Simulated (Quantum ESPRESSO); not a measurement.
## Rb$_{3}$BiCl$_{6}$ (changed cell): field gradients at the nuclei

```
CELL_PARAMETERS angstrom
      0.00000     5.80933     5.63677
      5.80933     0.00000     5.63677
      5.80933     5.80933     0.00000
ATOMIC_POSITIONS crystal
  Rb 0.75000 0.75000 0.75000
  Rb 0.25000 0.25000 0.25000
  Rb 0.50000 0.50000 0.50000
  Bi 0.00000 0.00000 0.00000
  Cl 0.76627 0.23373 0.23373
  Cl 0.23373 0.76627 0.76627
  Cl 0.23373 0.76627 0.23373
  Cl 0.76627 0.23373 0.76627
  Cl 0.23660 0.23660 0.76340
  Cl 0.76340 0.76340 0.23660
```
The cell was made here from a computed Materials Project entry: strained by -2 % along the cube axis and by +1 % across it, atoms relaxed (PBE without dispersion, pw.x of a modified build of Quantum ESPRESSO, symmetry kept). The parent is Rb3BiCl6 in Fm-3m; whether this form has been observed was not checked. Stability against distortions was not tested.

Convention: |Vzz| is the largest principal value, η_Q = (Vxx − Vyy)/Vzz, |C_Q| = |eQVzz/h|. Cores are frozen. Against all-electron runs on small test molecules, this scheme's |Vzz| missed by −3 to −9 % on Cl. Rb, Bi had no test against all-electron runs. Spin–orbit coupling is left out, a limit on Bi.

Quadrupole moments taken as inputs (sizes, barn, from the tables of PySCF and pymatgen): ⁸⁵Rb 0.276, ²⁰⁹Bi 0.516, ³⁵Cl 0.0817.

Question: What do the calculations give at each independent site (field gradients by PBE PAW (JTH datasets; density from pw.x of Quantum ESPRESSO, gradients reconstructed from it by a script), 25 Ha, k-mesh 4×4×4 through Γ)?

Answer: 
```
site                    site symmetry  Vzz (a.u.)   η_Q       ∣C_Q∣ (MHz)
----------------------  -------------  ----------  ----  ----------------
Rb1 (atoms 1, 2)                 -4m2  under 0.02     –  under 1.3 (⁸⁵Rb)
Rb2 (atom 3)                    4/mmm      -0.206  0.00       13.4 (⁸⁵Rb)
Bi (atom 4)                     4/mmm      -0.564  0.00      68.4 (²⁰⁹Bi)
Cl1 (atoms 5, 6, 7, 8)            m2m       0.824  0.06       15.8 (³⁵Cl)
Cl2 (atoms 9, 10)                 4mm       0.776  0.00       14.9 (³⁵Cl)
```
